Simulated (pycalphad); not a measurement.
Source of the numbers: pycalphad with the COST 507 light-alloy database (1999); pressure 1 atm. The database dates from 1999; later assessments differ in places, in temperatures and in the compounds included. The system is extrapolated from its subsystems; higher-order compounds may be missing. Phase fractions are per mole of atoms.

Q: Give the equilibrium state of Al-0.23Mg-7.57Mn-0.58Fe (at.%) at 970 K.

A: 
```
T = 970.00 K, P = 101325 Pa, N = 1 mol of atoms
G = -47103 J/mol, H = 14929 J/mol, S = 63.95 J/(mol K)  (SER reference)
chemical potentials (J/mol): Al -40689, Mg -89352, Mn -114739, Fe -160711
phase             fraction      x(Al)      x(Mg)      x(Mn)      x(Fe)
AL6MN               0.5093     0.8571       none     0.1322     0.0107
LIQUID              0.4907     0.9775     0.0047     0.0171    0.00071
```

Q: Give the equilibrium state of Al-0.23Mg-7.57Mn-0.58Fe (at.%) at 650 K.

A: AL6MN, fraction 0.570, with no Mg, 13.3 Mn, 1.0 Fe at.%; fcc, fraction 0.430, with 0.54 Mg, 0.01 Mn, <0.01 Fe at.%.

Database names, with the compositions (at.%) that they take in these runs: AL6MN: Al 86 Mn 13 Fe 1. An entry "none" or "no" means that the model of the phase leaves that element out.
